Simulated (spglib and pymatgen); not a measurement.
## Ti2CoSe4: a form to analyse

This cell was written in a non-standard basis with a shifted origin.

```xyz
7
Lattice="-3.8335 3.5828 -4.4391 4.5236 -4.4315 -2.5912 1.8646 -6.0346 2.7102" Properties=species:S:1:pos:R:3 pbc="T T T"
Co     0.0310    -3.5089    -3.5364
Se     3.8046    -5.6407    -1.0868
Se    -1.7737     1.0746    -4.2571
Se     2.4511    -2.9758    -3.3245
Se    -0.4201    -1.5904    -2.0194
Ti     2.1051    -5.5501    -3.0039
Ti     1.7904    -5.0506     0.3701
```

Q: Find the space group, the conventional cell and the occupied Wyckoff positions.

A: Monoclinic, point group 2/m, Pearson symbol mS14; the primitive cell holds 7 atoms. Sites, in one of the equivalent choices of origin:

Space group C2/m (No. 12); a = 13.205 Å, b = 3.588 Å, c = 6.144 Å, α = 90.00°, β = 117.39°, γ = 90.00°

```
atom  site  symmetry       x       y       z
----  ----  --------  ------  ------  ------
Ti      4i         m  0.2522  0.0000  0.2647
Co      2a       2/m  0.0000  0.0000  0.0000
Se      4i         m  0.1139  0.0000  0.4495
Se      4i         m  0.3806  0.0000  0.0453
```

Structure: Materials Project mp-1025347, relaxed with DFT. Analysis: spglib and pymatgen, 0.01 Å.
